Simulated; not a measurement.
Output of an unnamed-code run (abridged):

```
WARN dft: RAYON_NUM_THREADS=1 ignored (pool sized by the plan → 1); use --threads N
Pseudopotentials: kind: paw
Pseudopotential: Sc, paw, valence charge 11
Pseudopotential: Zn, paw, valence charge 12
Pseudopotential: Se, paw, valence charge 16
Crystal: 7 atoms, lattice volume = 203.910 Å³
Basis set: ecut = 420 eV, 4011 PW (Γ), exchange–correlation on 96×96×96 points (8 copies of the dense FFT grid, shifted against one another)
Bands: 59, of which v1, the nominal top of the filled ones, is band 49 counted from 1 (48 counted from 0)
Symmetry: 1 space group operations
Space group: P1 (ITA 1), of the structure as read, at distance tolerance 5.9e-5 Å
k-points: 19 of 36 (time reversal used)
Initial density: superposition of atomic densities (neutral atoms: chi_scale 0, normalization atom), corrected by the library's trained network
Initial wavefunctions: pseudopotential atomic-orbital guess
Eigensolver: davidson
Functional: x = pbe(κ = 0.804, μ = 0.2195149727645171), c = pbe(β = 0.06672455060314922)
SCF iter   1: F=—  HF=-29474.844361 eV  |F-HF|=—  |Δ(HF+E_count)|=         —  Δρ=1.79e-3  dr2=5.41e-3  ethr=1.77e-3  ⟨swp⟩=5.6  Hψ=4125  notcnv=0
all-band conjugate gradients solve this SCF's bands
preconditioner: auto → Resta (q_TF=auto, 2.415 Å⁻¹)
SCF iter   2: F=—  HF=-29474.844294 eV  |F-HF|=—  |Δ(HF+E_count)|=   6.60e-5  S|Δr|=   1.07e-6  Δρ=1.00e-3  dr2=1.56e-3  ethr=5.53e-6  ⟨swp⟩=1.9  Hψ=1390  notcnv=0
SCF iter   3: F=—  HF=-29474.844807 eV  |F-HF|=—  |Δ(HF+E_count)|=   5.13e-4  S|Δr|=   9.57e-7  Δρ=3.54e-4  dr2=4.75e-4  ethr=1.59e-6  ⟨swp⟩=2.0  Hψ=1984  notcnv=0
SCF iter   4: F=—  HF=-29474.844821 eV  |F-HF|=—  |Δ(HF+E_count)|=   1.37e-5  S|Δr|=   5.37e-8  Δρ=1.06e-4  dr2=3.70e-5  ethr=4.84e-7  ⟨swp⟩=2.0  Hψ=1307  notcnv=0
SCF iter   5: F=—  HF=-29474.844869 eV  |F-HF|=—  |Δ(HF+E_count)|=   4.84e-5  S|Δr|=   1.93e-7  Δρ=5.36e-5  dr2=8.42e-6  ethr=3.78e-8  ⟨swp⟩=2.0  Hψ=1419  notcnv=0
SCF iter   6: F=—  HF=-29474.844872 eV  |F-HF|=—  |Δ(HF+E_count)|=   2.83e-6  S|Δr|=   1.44e-7  Δρ=2.83e-5  dr2=1.84e-6  ethr=8.59e-9  ⟨swp⟩=2.4  Hψ=1689  notcnv=0
SCF iter   7: F=—  HF=-29474.844872 eV  |F-HF|=—  |Δ(HF+E_count)|=   5.24e-7  S|Δr|=   2.73e-8  Δρ=1.37e-5  dr2=4.08e-7  ethr=1.88e-9  ⟨swp⟩=2.0  Hψ=1395  notcnv=0
SCF iter   8: F=—  HF=-29474.844873 eV  |F-HF|=—  |Δ(HF+E_count)|=   2.51e-7  S|Δr|=   2.62e-8  Δρ=5.28e-6  dr2=1.21e-7  ethr=1.02e-10  ⟨swp⟩=8.8  Hψ=4803  notcnv=0
SCF iter   9: F=-29474.844873 eV  HF=-29474.844873 eV  |F-HF|=1.47e-8  |Δ(HF+E_count)|=   4.37e-8  S|Δr|=   1.44e-8  Δρ=1.83e-6  dr2=1.30e-8  ethr=1.02e-10  ⟨swp⟩=4.0  Hψ=3849  notcnv=0
SCF 1 converged in 9 iterations: F = -29474.844873 eV  dr2 = 1.30e-8
SCF converged after 9 iterations
Stability not checked (fill_not_monotonic)
Free energy (F): -29474.844873 eV
F+E_penalty+E_count: -29474.844876 eV  (lagrangian_ev)
Harris-Foulkes:  -29474.844873 eV  (|F-HF|=1.47e-8)
Internal energy: -29474.844873 eV  (E = F + TS)
E sigma→0 (E₀):  -29474.844873 eV
Entropy (-TS):   0.000000 eV (0.000 meV/atom)
Fermi energy:    5.892496 eV
Step filling:    the computed levels leave a gap of 1.8903 eV = 6.9 smearing widths
--- Per-component energies (eV) ---
  E_band       = -2072.846533
  E_kinetic    = 1130.312852
  E_local      = -15127.172325  (includes V_loc(G=0)·N_el)
  E_nonlocal   = -1606.608916
  E_hartree    = 6993.048556
  E_xc         = -763.991293
  E_vxc        = -704.373734  (∫ρ·V_xc dr)
  E_paw        = -11383.004369  (= ΣΔE_a)
  E_vpaw       = 248.902362  (= ΣTr[D̂ρ^β])
  E_aug_tail   = -0.002729  (compensation charges beyond the density's cutoff)
  E_ewald      = -8717.426650
  E_smearing   = 0.000000  (= −TS)
  E_closure    = 0.000000  (closes the sum)
  E_count      = -0.000003  (occupations off the electron count; not in F)
  Σ components = -29474.844873   (vs F -29474.844873, Δ=0.00e0)
--- Forces (eV/Å), atoms counted from 1 ---
  atom   1  Sc     0.72043602     0.31266744     1.30235798
  atom   2  Sc     0.53650876     0.33896973    -1.72349407
  atom   3  Zn     0.10141692    -0.15189470    -0.05189261
  atom   4  Se    -0.54297205    -0.13413224     0.00454633
  atom   5  Se    -0.35377111    -0.01024673    -0.46724848
  atom   6  Se    -0.13915523    -1.78429575     0.24259622
  atom   7  Se    -0.32247011     1.42891516     0.69315273
  max |Σ_I F_I| component: 1.81e-5 eV/Å
--- Stress (GPa, compression-positive) ---
        1.464736      -0.800527       0.517852
       -0.800527       1.289374       1.280389
        0.517852       1.280389       1.585590
  P = ⅓ Tr σ = 1.4466 GPa (14.466 kbar)
  The stress holds the Pulay correction. Without it, at fixed plane waves, as pw.x and ABINIT print it: P = 1.4249 GPa
--- Band table (eV; the first three rows and the last of 19) ---
  k-point 0: bands = ["-44.0911", "-43.7959", "-41.1768", "-41.1726", "-41.1657", "-41.1624", "-41.1564", "-41.1558", "-41.1218", "-41.1185", "-41.1157", "-41.1124", "-41.0929", "-41.0817", "-41.0628", "-41.0376", "-41.0225", "-41.0216", "-41.0184", [...]
  k-point 1: bands = ["-44.0911", "-43.7959", "-41.1768", "-41.1727", "-41.1656", "-41.1625", "-41.1563", "-41.1558", "-41.1218", "-41.1186", "-41.1157", "-41.1124", "-41.0929", "-41.0817", "-41.0628", "-41.0376", "-41.0224", "-41.0216", "-41.0184", [...]
  k-point 2: bands = ["-44.0911", "-43.7959", "-41.1768", "-41.1727", "-41.1655", "-41.1626", "-41.1563", "-41.1558", "-41.1218", "-41.1186", "-41.1158", "-41.1124", "-41.0929", "-41.0817", "-41.0628", "-41.0376", "-41.0224", "-41.0216", "-41.0184", [...]
  k-point 18: bands = ["-44.0911", "-43.7959", "-41.1768", "-41.1727", "-41.1655", "-41.1626", "-41.1563", "-41.1558", "-41.1218", "-41.1186", "-41.1158", "-41.1124", "-41.0929", "-41.0817", "-41.0628", "-41.0376", "-41.0225", "-41.0216", [...]
```

The structure:

```xyz
7
Lattice="-3.0172 3.0172 5.5996 3.0172 -3.0172 5.5996 3.0172 3.0172 -5.5996" Properties=species:S:1:pos:R:3 pbc="T T T"
Sc    -0.0524    -0.0199     5.4961
Sc     2.9837    -0.0190     2.9012
Zn    -0.0468    -0.0114     0.0905
Se     1.6212    -1.4747     7.0042
Se     1.5120     4.5217     1.4509
Se     1.5308     1.6050    -1.4787
Se     1.5032     1.4329     4.1344
```

Question: Write an input that gives this output.

Answer: Other spellings and defaults could give the same log, and not every line can be read from it. The input that was run (DFT, PBE, plane waves, default PAW files):

Input for the unnamed code:
```yaml
crystal:
  lattice:
    - [-3.017249, 3.017249, 5.599578]
    - [3.017249, -3.017249, 5.599578]
    - [3.017249, 3.017249, -5.599578]
  atoms:
    - { symbol: Sc, position: [0.487454, 0.482081, -0.011981] }
    - { symbol: Sc, position: [0.255897, 0.753496, 0.491290] }
    - { symbol: Zn, position: [0.006188, 0.000321, -0.009654] }
    - { symbol: Se, position: [0.381042, 0.894069, 0.024274] }
    - { symbol: Se, position: [0.878863, 0.380118, 0.999874] }
    - { symbol: Se, position: [0.133929, 0.121641, 0.519643] }
    - { symbol: Se, position: [0.606628, 0.618274, 0.486555] }
basis:
  ecutwfc: 420.0 eV
kpoints:
  mp_grid: { grid: [3, 3, 4] }
hamiltonian:
  xc: pbe
  pseudopotentials: { kind: paw }
scf:
  occupations: { method: cold, width: 0.272 eV }
output:
  forces: true
  eigenvalues: true
  stress: true
```

The starting cell was generated: these elements placed on a structure prototype, without a prior relaxation; it need not be a known phase or ordering of this composition. Its atoms were displaced at random. Forces in this geometry exceed 1 eV/Å. The unnamed code's pressure includes its estimate of the finite-basis (Pulay) stress.

The unnamed code is an electronic-structure program.
